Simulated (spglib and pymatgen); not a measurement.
Simulated powder pattern, Cu Kα1, λ = 1.54056 Å (kinematic, ideal powder, no thermal factors, no anomalous dispersion; the 14 strongest lines at most, above 1 %, up to 2θ = 90°):

```tsv
2θ (°)	I/Imax (%)
24.74	15
25.33	32
29.13	72
29.39	100
29.89	41
30.55	53
31.51	18
46.55	31
46.89	15
47.40	15
50.75	40
52.01	38
60.97	17
71.31	15
```

Question: To which candidate does the pattern belong?
A) Cs2Ti(GeO3)3, P6₃/m (No. 176), a = b = 7.3177 Å, c = 10.5454 Å, α = β = 90.00°, γ = 120.00°
B) CsVTeO6, Imma (No. 74), a = 7.1184 Å, b = 7.2738 Å, c = 10.1827 Å, α = β = γ = 90.00°
C) Cs2Ge(TeO4)3, R-3m, hexagonal axes (No. 166), a = b = 7.1900 Å, c = 17.0237 Å, α = β = 90.00°, γ = 120.00°
D) Cs2Al(TeO4)3, R-3m, hexagonal axes (No. 166), a = b = 7.3120 Å, c = 17.2249 Å, α = β = 90.00°, γ = 120.00°

Answer: C, Cs2Ge(TeO4)3, R-3m, hexagonal axes (No. 166), a = b = 7.1900 Å, c = 17.0237 Å, α = β = 90.00°, γ = 120.00°

Other candidates: CsVTeO6, DFT-relaxed, Materials Project mp-1225864; Cs2Ti(GeO3)3, DFT-relaxed, Materials Project mp-16805; Cs2Al(TeO4)3, DFT-relaxed, Materials Project mp-1226182.

The structure is the DFT-relaxed one (GGA, GGA+U or r2SCAN) of Materials Project entry mp-1226191. Worked out with spglib and pymatgen to 0.01 Å.
